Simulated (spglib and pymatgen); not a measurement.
The cell below is in an arbitrary setting: basis, origin, orientation and order of atoms are not standard.

```cif
data_Co4Cs12O14
_chemical_formula_sum 'Co4 Cs12 O14'
_space_group_name_H-M_alt 'P 1'
_space_group_IT_number 1
_cell_length_a 19.97115
_cell_length_b 12.21343
_cell_length_c 15.61066
_cell_angle_alpha 103.738
_cell_angle_beta 161.101
_cell_angle_gamma 91.726
loop_
_space_group_symop_operation_xyz
  'x, y, z'
loop_
_atom_site_label
_atom_site_type_symbol
_atom_site_fract_x
_atom_site_fract_y
_atom_site_fract_z
_atom_site_occupancy
Co1 Co 0.86521 0.39106 0.24314 1
Co2 Co 0.13561 0.66146 0.01354 1
Co3 Co 0.52661 0.40246 0.64554 1
Co4 Co 0.25621 0.13206 0.87514 1
Cs1 Cs 0.58131 0.97936 0.88534 1
Cs2 Cs 0.81051 0.81416 0.00334 1
Cs3 Cs 0.60231 0.39046 0.13494 1
Cs4 Cs 0.02141 0.17036 0.18854 1
Cs5 Cs 0.20851 0.82206 0.67274 1
Cs6 Cs 0.86451 0.86816 0.55734 1
Cs7 Cs 0.18331 0.97146 0.21594 1
Cs8 Cs 0.08021 0.33296 0.90994 1
Cs9 Cs 0.37041 0.62316 0.70014 1
Cs10 Cs 0.78951 0.40306 0.75374 1
Cs11 Cs 0.52731 0.92536 0.33134 1
Cs12 Cs 0.31161 0.46056 0.97874 1
O1 O 0.05811 0.75386 0.87744 1
O2 O 0.08571 0.02066 0.54504 1
O3 O 0.69591 0.39676 0.94434 1
O4 O 0.48571 0.18146 0.80504 1
O5 O 0.13211 0.59886 0.66964 1
O6 O 0.90611 0.61206 0.08364 1
O7 O 0.28131 0.41456 0.38684 1
O8 O 0.30611 0.77286 0.34364 1
O9 O 0.25971 0.19466 0.21904 1
O10 O 0.43191 0.70036 0.32324 1
O11 O 0.33371 0.03966 0.01124 1
O12 O 0.69591 0.39676 0.44434 1
O13 O 0.11051 0.37896 0.50184 1
O14 O 0.95991 0.09316 0.56544 1
```

**Question.** What is the symmetry of this crystal? Give space group, standard cell and sites.

**Answer.** Monoclinic, point group 2/m, Pearson symbol mP30; the primitive cell holds 30 atoms. Sites, in one of the equivalent choices of origin:

Space group P2₁/c (No. 14); a = 7.254 Å, b = 9.826 Å, c = 12.131 Å, α = 90.00°, β = 125.63°, γ = 90.00°

| atom | site | symmetry | x | y | z |
|---|---|---|---|---|---|
| Cs | 4e | 1 | 0.0873 | 0.7905 | 0.2158 |
| Cs | 4e | 1 | 0.5519 | 0.3549 | 0.4187 |
| Cs | 4e | 1 | 0.3028 | 0.4730 | 0.0556 |
| Co | 4e | 1 | 0.1750 | 0.1352 | 0.1295 |
| O | 4e | 1 | 0.0051 | 0.2862 | 0.0709 |
| O | 4e | 1 | 0.2341 | 0.0870 | 0.2891 |
| O | 2a | -1 | 0.0000 | 0.0000 | 0.0000 |
| O | 4e | 1 | 0.4324 | 0.1607 | 0.1429 |

The structure is the DFT-relaxed one (GGA, GGA+U or r2SCAN) of Materials Project entry mp-773199. (spglib and pymatgen; tolerance 0.01 Å.)
